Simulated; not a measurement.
A self-consistent single point of CuZn (P4mm, 2 atoms in the cell) with the unnamed code.

Level of theory: PBE, PAW files (plane waves; the unnamed code).

```
CELL_PARAMETERS angstrom
      2.94115     0.00000     0.00000
      0.00000     2.94115     0.00000
      0.00000     0.00000     2.94115
ATOMIC_POSITIONS crystal
  Zn 0.50000 0.50000 0.51700
  Cu 0.00000 0.00000 0.00000
```

Reference input (self-consistent single point, DFT, PBE, plane waves, PAW files): basis.ecutwfc = 420 eV; kpoints.mp_grid.grid = 11 11 11; hamiltonian.xc = pbe; hamiltonian.pseudopotentials = {kind: paw} (the program's default PAW files); scf.occupations.method = gaussian; scf.occupations.width = 0.1 eV. This run's input differs from it in these lines:

Input for the unnamed code:
```diff
@@ -11,3 +11,3 @@
 kpoints:
-  mp_grid: { grid: [11, 11, 11] }
+  mp_grid: { grid: [22, 22, 22] }
 hamiltonian:
```

Output, abridged:

```
SCF iter   1: F=—  HF=-9946.282078 eV  |F-HF|=—  |Δ(HF+E_count)|=         —  Δρ=2.87e-1  dr2=1.40e1  ethr=3.10e-3  ⟨swp⟩=5.1  Hψ=90594  notcnv=0
all-band conjugate gradients solve this SCF's bands
preconditioner: auto → none
SCF iter   2: F=—  HF=-9945.018913 eV  |F-HF|=—  |Δ(HF+E_count)|=    1.26e0  Δρ=1.52e-1  dr2=4.36e0  ethr=3.10e-3  ⟨swp⟩=2.0  Hψ=34926  notcnv=0  defer=311
   [... lines left out ...]
SCF iter   7: F=—  HF=-9944.385343 eV  |F-HF|=—  |Δ(HF+E_count)|=   1.65e-4  Δρ=8.25e-4  dr2=1.24e-4  ethr=3.55e-6  ⟨swp⟩=1.1  Hψ=18479  notcnv=0  defer=350
SCF iter   8: F=—  HF=-9944.385323 eV  |F-HF|=—  |Δ(HF+E_count)|=   2.04e-5  Δρ=4.08e-5  dr2=3.14e-7  ethr=3.98e-7  ⟨swp⟩=2.0  Hψ=20943  notcnv=0  defer=350
SCF iter   9: F=—  HF=-9944.385320 eV  |F-HF|=—  |Δ(HF+E_count)|=   2.63e-6  Δρ=4.15e-6  dr2=2.93e-9  ethr=3.23e-10  ⟨swp⟩=7.4  Hψ=84281  notcnv=0
SCF iter  10: F=-9944.385320 eV  HF=-9944.385320 eV  |F-HF|=2.93e-10  |Δ(HF+E_count)|=  1.06e-10  Δρ=1.68e-6  dr2=5.10e-10  ethr=9.45e-12  ⟨swp⟩=1.1  Hψ=51624  notcnv=0
SCF 1 converged in 10 iterations: F = -9944.385320 eV  dr2 = 5.10e-10
Free energy (F): -9944.385320 eV
Internal energy: -9944.382678 eV  (E = F + TS)
E sigma→0 (E₀):  -9944.383999 eV
Entropy (-TS):   -0.002642 eV (-1.321 meV/atom)
Fermi energy:    14.357361 eV
--- Forces (eV/Å), atoms counted from 1 ---
  atom   1  Zn     0.00000000     0.00000000    -0.24306767
  atom   2  Cu    -0.00000000     0.00000000     0.24307394
--- Stress (GPa, compression-positive) ---
        2.951768       0.000000       0.000000
        0.000000       2.951768       0.000000
        0.000000       0.000000       2.812723
  P = ⅓ Tr σ = 2.9054 GPa (29.054 kbar)
  The stress holds the Pulay correction. Without it, at fixed plane waves, as pw.x and ABINIT print it: P = 2.7544 GPa
```

The run converged in 10 iterations. Against the reference run the free energy rises by 2.4 meV/atom, the pressure goes from 2.72 to 2.91 GPa and the largest force hardly changes (0.246 to 0.243 eV/Å).

The starting cell has typed, rounded lattice constants, without a prior relaxation at this level. Its lattice was rescaled by up to half a per cent. One atom was moved a little off its site on purpose. Spin polarisation is off. The unnamed code's pressure includes its estimate of the finite-basis (Pulay) stress.

Cost on one core of a shared machine: roughly 30 s.
